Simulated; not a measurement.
Related cells compared by their Bader charge of Au.

Cell A: Ag3Au (Cu3Au type, Pm-3m), 4 atoms in the cell; this is a cell from a database of computed structures that this text hasn't matched to a measured one, k-point mesh 12×12×12 on the run's own vectors.
```yaml
crystal:
  lattice:
    - [4.14797, 0.00000, 0.00000]
    - [0.00000, 4.14797, 0.00000]
    - [0.00000, 0.00000, 4.14797]
  atoms:
    - { symbol: Ag, position: [0.50000, 0.00000, 0.50000] }
    - { symbol: Ag, position: [0.00000, 0.50000, 0.50000] }
    - { symbol: Ag, position: [0.50000, 0.50000, 0.00000] }
    - { symbol: Au, position: [0.00000, 0.00000, 0.00000] }
```

Cell B: AgAu (P4/mmm), 2 atoms in the cell; this is a structure built by hand that this text hasn't matched to a measured one, k-point mesh 16×16×12 on the run's own vectors.
```xyz
2
Lattice="2.9212 0.0000 0.0000 0.0000 2.9212 0.0000 0.0000 0.0000 4.1814" Properties=species:S:1:pos:R:3 pbc="T T T"
Ag     1.4606     1.4606     2.0907
Au     0.0000     0.0000     0.0000
```

All numbers come from an electronic-structure code, plane waves with PAW, its PAW set soft_1, cutoff 500 eV. The structures are at rest with PBE; other levels are single points on them. Neutral cells; Fermi-Dirac smearing of at most 0.10 eV in the solids, energies taken to zero width. The lattices are those relaxed with PBE, so at other levels the solids can be strained. The runs are scalar-relativistic, without spin-orbit coupling. A dispersion term ran beside these levels; it doesn't touch the electrons. Electrons of density maxima off the nuclei are shared among the atoms. Mean over the atoms, with the range where they differ; positive means electrons lost.

### Question
Give the Bader charge of Au (e) at the level r2SCAN, cell by cell.

### Answer
```csv
system,r2SCAN
A,-0.36
B,-0.22
```

With r2SCAN the value of B exceeds that of A by 0.14 e.
